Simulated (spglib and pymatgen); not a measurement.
**Mg$_{5}$Pd$_{2}$ in P6₃/mmc**

Space group P6₃/mmc (No. 194); a = 8.639 Å, b = 8.639 Å, c = 8.159 Å, α = 90.00°, β = 90.00°, γ = 120.00°

```tsv
atom	site	symmetry	x	y	z
Mg	2a	-3m.	0.0000	0.0000	0.0000
Mg	6h	mm2	0.0798	0.5399	0.2500
Mg	12k	.m.	0.3862	0.1931	0.0634
Pd	2d	-6m2	0.6667	0.3333	0.2500
Pd	6h	mm2	0.1225	0.2450	0.2500
```

How many optical modes are there at Γ, of which symmetry, and which show in IR and Raman spectra?

Point group 6/mmm, 28 atoms in the primitive cell, 84 modes. Γ = 4A1g + 3A2g + 5B1g + B2g + 5E1g + 8E2g + A1u + 6A2u + 3B1u + 5B2u + 9E1u + 6E2u. Acoustic: A2u + E1u. IR active: 5A2u + 8E1u. Raman active: 4A1g + 5E1g + 8E2g. Silent: 3A2g + 5B1g + B2g + A1u + 3B1u + 5B2u + 6E2u. (Labels as in phonopy's character tables, standard setting.)

Coordinates from mp-2406 of the Materials Project (computed, not measured). Analysis: spglib and pymatgen, 0.01 Å.
